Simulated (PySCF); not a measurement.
HCl₅Si₂, charge +1, quartet, at the geometry of the source list (a state made from the parent by changing its charge; the spin is typed, not shown lowest); MP2/6-31G run with PySCF.

Here is a job for PySCF.
```python
from pyscf import gto, scf, mp

mol = gto.M(
    atom='''
Cl    1.659000   -1.918400    0.814200
Si    1.177900   -0.199100   -0.106600
Cl    2.197900    1.301600    0.755400
Si   -1.123900    0.188200    0.005400
Cl   -1.837000    0.341900    1.891300
Cl   -1.586300    1.904500   -0.964400
Cl   -2.125500   -1.317300   -0.905700
H     1.637900   -0.301300   -1.489500
''',
    basis='6-31g',
    charge=1,
    spin=3,
    verbose=4,
)

mf = scf.UHF(mol)
mf.kernel()

pt = mp.MP2(mf)
pt.kernel()
print('E(MP2) = %.10f' % pt.e_tot)
mf.analyze()
```

Problem. Write the output that PySCF gives for this input, abridged.

Solution. 
```
PySCF version 2.14.0

[INPUT] verbose = 4
[INPUT] num. atoms = 8
[INPUT] num. electrons = 113
[INPUT] charge = 1
[INPUT] spin (= nelec alpha-beta = 2S) = 3
[INPUT] symmetry False subgroup None
[INPUT] Mole.unit = angstrom
[INPUT] Symbol           X                Y                Z      unit          X                Y                Z       unit  Magmom
[...]
nuclear repulsion = 940.564903250429
number of shells = 51
number of NR pGTOs = 326
number of NR cGTOs = 93
basis = 6-31g
ecp = {}

******** <class 'pyscf.scf.uhf.UHF'> ********
method = UHF
initial guess = minao
damping factor = 0
level_shift factor = 0
DIIS = <class 'pyscf.scf.diis.CDIIS'>
diis_start_cycle = 1
diis_space = 8
diis_damp = 0
SCF conv_tol = 1e-09
SCF conv_tol_grad = None
SCF max_cycles = 50
direct_scf = True
direct_scf_tol = 1e-13
number electrons alpha = 58  beta = 55
Set gradient conv threshold to 3.16228e-05
init E= -2877.14059614242

cycle= 1 E= -2874.82588796438  delta_E= 2.31  |g|= 0.49  |ddm|= 6.72

cycle= 2 E= -2875.02346674039  delta_E= -0.198  |g|= 0.276  |ddm|= 3.81

cycle= 3 E= -2875.08542854353  delta_E= -0.062  |g|= 0.0506  |ddm|= 1.04

cycle= 4 E= -2875.09252941871  delta_E= -0.0071  |g|= 0.0277  |ddm|= 0.441

cycle= 5 E= -2875.09595279529  delta_E= -0.00342  |g|= 0.0138  |ddm|= 0.37

cycle= 6 E= -2875.09703179146  delta_E= -0.00108  |g|= 0.00874  |ddm|= 0.189

cycle= 7 E= -2875.0974542196  delta_E= -0.000422  |g|= 0.00575  |ddm|= 0.0996

cycle= 8 E= -2875.09775095759  delta_E= -0.000297  |g|= 0.00299  |ddm|= 0.105

cycle= 9 E= -2875.09783368188  delta_E= -8.27e-05  |g|= 0.00152  |ddm|= 0.059

cycle= 10 E= -2875.09785342887  delta_E= -1.97e-05  |g|= 0.00098  |ddm|= 0.0256

cycle= 11 E= -2875.0978618782  delta_E= -8.45e-06  |g|= 0.000684  |ddm|= 0.0153

cycle= 12 E= -2875.0978669148  delta_E= -5.04e-06  |g|= 0.000529  |ddm|= 0.0115

cycle= 13 E= -2875.09787201603  delta_E= -5.1e-06  |g|= 0.000331  |ddm|= 0.0182

cycle= 14 E= -2875.09787385555  delta_E= -1.84e-06  |g|= 0.000206  |ddm|= 0.0135

cycle= 15 E= -2875.09787438471  delta_E= -5.29e-07  |g|= 0.000224  |ddm|= 0.00583

cycle= 16 E= -2875.09787424538  delta_E= 1.39e-07  |g|= 0.000189  |ddm|= 0.000886

cycle= 17 E= -2875.09787415439  delta_E= 9.1e-08  |g|= 0.000115  |ddm|= 0.00256

cycle= 18 E= -2875.09787418248  delta_E= -2.81e-08  |g|= 5.9e-05  |ddm|= 0.00316

cycle= 19 E= -2875.09787420503  delta_E= -2.25e-08  |g|= 3.68e-05  |ddm|= 0.00136

cycle= 20 E= -2875.09787421325  delta_E= -8.22e-09  |g|= 2.46e-05  |ddm|= 0.00108

cycle= 21 E= -2875.09787421812  delta_E= -4.87e-09  |g|= 1.43e-05  |ddm|= 0.00107

cycle= 22 E= -2875.09787421973  delta_E= -1.61e-09  |g|= 1.1e-05  |ddm|= 0.000477

cycle= 23 E= -2875.09787422078  delta_E= -1.05e-09  |g|= 1.04e-05  |ddm|= 0.000296

cycle= 24 E= -2875.09787422146  delta_E= -6.78e-10  |g|= 1.05e-05  |ddm|= 9.08e-05

Extra cycle  E= -2875.09787422211  delta_E= -6.54e-10  |g|= 1.1e-05  |ddm|= 8.9e-05
converged SCF energy = -2875.09787422211  <S^2> = 3.8127313  2S+1 = 4.0312436

******** <class 'pyscf.mp.ump2.UMP2'> ********
nocc = (np.int64(58), np.int64(55)), nmo = (93, 93)
E(UMP2) = -2875.44684258982  E_corr = -0.348968367706714
E(SCS-UMP2) = -2875.43189137985  E_corr = -0.334017157740526
E_corr(same-spin) = -0.0977825578933049
E_corr(oppo-spin) = -0.251185809813409
E(MP2) = -2875.4468425898
**** SCF Summaries ****
Total Energy =                       -2875.097874222110022
Nuclear Repulsion Energy =             940.564903250429438
One-electron Energy =                -5830.639233093048460
Two-electron Energy =                 2014.976455620508887
Two-electron Coulomb Energy =         2193.728717044701170
DFT Exchange-Correlation Energy =     -178.752261424192284
**** MO energy ****
                             alpha | beta                alpha | beta
[...]
To work with the spin densities directly, `use mulliken_meta_spin()` only printing them here.

 ** Mulliken spin pop alpha/beta on meta-lowdin orthogonal AOs **
 ** Mulliken Spin Density (per AO)  **
[...]
spin_pop of  1 Si 3s        0.21934
spin_pop of  1 Si 4s        0.00373
spin_pop of  1 Si 2px       0.00000
spin_pop of  1 Si 2py      -0.00001
spin_pop of  1 Si 2pz       0.00000
spin_pop of  1 Si 3px       0.17849
spin_pop of  1 Si 3py      -0.11264
spin_pop of  1 Si 3pz       0.24269
spin_pop of  1 Si 4px       0.00657
spin_pop of  1 Si 4py      -0.00137
spin_pop of  1 Si 4pz       0.01209
spin_pop of  2 Cl 1s       -0.00000
spin_pop of  2 Cl 2s       -0.00000
spin_pop of  2 Cl 3s        0.01984
spin_pop of  2 Cl 4s        0.00195
spin_pop of  2 Cl 2px       0.00000
spin_pop of  2 Cl 2py       0.00000
spin_pop of  2 Cl 2pz       0.00001
spin_pop of  2 Cl 3px       0.11639
spin_pop of  2 Cl 3py       0.06512
spin_pop of  2 Cl 3pz       0.47385
spin_pop of  2 Cl 4px       0.00177
spin_pop of  2 Cl 4py       0.00294
spin_pop of  2 Cl 4pz       0.00157
spin_pop of  3 Si 1s        0.00000
spin_pop of  3 Si 2s        0.00001
spin_pop of  3 Si 3s        0.08965
spin_pop of  3 Si 4s        0.00188
spin_pop of  3 Si 2px       0.00000
spin_pop of  3 Si 2py      -0.00000
spin_pop of  3 Si 2pz      -0.00000
spin_pop of  3 Si 3px       0.14316
spin_pop of  3 Si 3py      -0.03756
spin_pop of  3 Si 3pz       0.05764
spin_pop of  3 Si 4px       0.00689
spin_pop of  3 Si 4py      -0.00080
spin_pop of  3 Si 4pz       0.00373
spin_pop of  4 Cl 1s       -0.00000
spin_pop of  4 Cl 2s       -0.00000
spin_pop of  4 Cl 3s        0.00080
spin_pop of  4 Cl 4s        0.00174
spin_pop of  4 Cl 2px       0.00000
spin_pop of  4 Cl 2py       0.00000
spin_pop of  4 Cl 2pz       0.00000
spin_pop of  4 Cl 3px       0.10402
spin_pop of  4 Cl 3py       0.00022
spin_pop of  4 Cl 3pz       0.00014
spin_pop of  4 Cl 4px       0.00138
spin_pop of  4 Cl 4py      -0.00032
spin_pop of  4 Cl 4pz       0.00073
spin_pop of  5 Cl 1s       -0.00000
spin_pop of  5 Cl 2s       -0.00000
spin_pop of  5 Cl 3s        0.00338
spin_pop of  5 Cl 4s        0.00037
spin_pop of  5 Cl 2px       0.00000
spin_pop of  5 Cl 2py       0.00000
spin_pop of  5 Cl 2pz       0.00000
spin_pop of  5 Cl 3px       0.16623
spin_pop of  5 Cl 3py       0.05755
spin_pop of  5 Cl 3pz       0.00150
spin_pop of  5 Cl 4px       0.00120
spin_pop of  5 Cl 4py       0.00089
spin_pop of  5 Cl 4pz      -0.00002
spin_pop of  6 Cl 1s       -0.00000
spin_pop of  6 Cl 2s       -0.00000
spin_pop of  6 Cl 3s        0.00338
spin_pop of  6 Cl 4s        0.00037
spin_pop of  6 Cl 2px       0.00000
spin_pop of  6 Cl 2py       0.00000
spin_pop of  6 Cl 2pz       0.00000
spin_pop of  6 Cl 3px       0.20938
spin_pop of  6 Cl 3py       0.01493
spin_pop of  6 Cl 3pz       0.00090
spin_pop of  6 Cl 4px       0.00149
spin_pop of  6 Cl 4py       0.00060
spin_pop of  6 Cl 4pz      -0.00001
spin_pop of  7 H 1s        0.24595
spin_pop of  7 H 2s        0.00279
 ** Mulliken Spin Density (per atom)  **
spin density of  0 Cl =      0.68347
spin density of  1 Si =      0.54890
spin density of  2 Cl =      0.68345
spin density of  3 Si =      0.26459
spin density of  4 Cl =      0.10872
spin density of  5 Cl =      0.23110
spin density of  6 Cl =      0.23103
spin density of  7 H =      0.24874
 ** Mulliken pop alpha/beta on meta-lowdin orthogonal AOs **
 ** Mulliken pop       alpha | beta **
In total            58.00000 | 55.00000
 ** Mulliken atomic charges   ( Nelec_alpha | Nelec_beta ) **
charge of  0Cl =      0.08775  (     8.79786      8.11439 )
charge of  1Si =      0.41638  (     7.06626      6.51736 )
charge of  2Cl =      0.08770  (     8.79787      8.11442 )
charge of  3Si =      0.65391  (     6.80534      6.54075 )
charge of  4Cl =     -0.11673  (     8.61272      8.50401 )
charge of  5Cl =     -0.11866  (     8.67488      8.44378 )
charge of  6Cl =     -0.11868  (     8.67486      8.44383 )
charge of  7H =      0.10833  (     0.57021      0.32146 )

WARN: System has nonzero charge 1; the dipole moment is origin-dependent.
Location of origin: [0. 0. 0.]

Dipole moment(X, Y, Z, Debye):  4.02191, -0.67924, -0.32856
```
